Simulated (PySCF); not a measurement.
Gas-phase reaction: 3 CF2 + C3H6 (propylene) ⇌ 3 CH2CF2

Method: PySCF energies (xtb for GFN2) plus ideal-gas RRHO corrections (1 bar). † marks an energy on the PBE0/def2-TZVP geometry and frequencies; other levels use their own. MP2 and CCSD(T) freeze the core. All species are closed-shell singlets. MP2 isn't extrapolated to the basis-set limit. CCSD(T) isn't extrapolated to the basis-set limit.

```csv
level,"ΔH°(298 K), kJ"
BLYP/def2-TZVP†,-477
CCSD(T)/def2-TZVPP†,-472
GFN2-xTB,-766
HF/def2-TZVP†,?
MP2/def2-SVP†,?
MP2/def2-TZVPP†,-520
PBE/def2-SVP,?
PBE/def2-TZVP†,-522
PBE0/def2-QZVP†,-536
PBE0/def2-TZVP,-536
ωB97M-V/def2-TZVP†,?
```

### Question
Fill in the missing entries.

### Answer

- HF/def2-TZVP†, ΔH°(298 K), kJ: -423
- MP2/def2-SVP†, ΔH°(298 K), kJ: -527
- PBE/def2-SVP, ΔH°(298 K), kJ: -557
- ωB97M-V/def2-TZVP†, ΔH°(298 K), kJ: -477
